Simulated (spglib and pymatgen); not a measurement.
Space group P6₃/mmc (No. 194); a = 6.023 Å, b = 6.023 Å, c = 9.795 Å, α = 90.00°, β = 90.00°, γ = 120.00°

```json
[
 {"atom": "Dy", "site": "4f", "symmetry": "3m.", "x": "0.3333", "y": "0.6667", "z": "0.0641"},
 {"atom": "Mg", "site": "6h", "symmetry": "mm2", "x": "0.3417", "y": "0.1709", "z": "0.2500"},
 {"atom": "Mg", "site": "2a", "symmetry": "-3m.", "x": "0.0000", "y": "0.0000", "z": "0.0000"}
]
```

In the conventional cell, repeated periodically, the Dy atom at (0.3333, 0.6667, 0.0641) of the first cell is replaced by Sc; no atom relaxes.

Q: Which space group has the crystal after this change?

A: Trigonal, point group 3m (order 6, from 24), Pearson symbol hP12. Sites in one of the equivalent settings:

Space group P3m1 (No. 156); a = b = 6.0230 Å, c = 9.7948 Å, α = β = 90.00°, γ = 120.00°

| atom | site | symmetry | x | y | z |
|---|---|---|---|---|---|
| Dy | 1b | 3m. | 0.3333 | 0.6667 | 0.4359 |
| Dy | 1c | 3m. | 0.6667 | 0.3333 | 0.5641 |
| Dy | 1c | 3m. | 0.6667 | 0.3333 | 0.9359 |
| Sc | 1b | 3m. | 0.3333 | 0.6667 | 0.0641 |
| Mg | 3d | .m. | 0.1709 | 0.3417 | 0.7500 |
| Mg | 3d | .m. | 0.3417 | 0.1709 | 0.2500 |
| Mg | 1a | 3m. | 0.0000 | 0.0000 | 0.0000 |
| Mg | 1a | 3m. | 0.0000 | 0.0000 | 0.5000 |

The structure is the DFT-relaxed one (GGA, GGA+U or r2SCAN) of Materials Project entry mp-30602. Worked out with spglib and pymatgen to 0.01 Å.
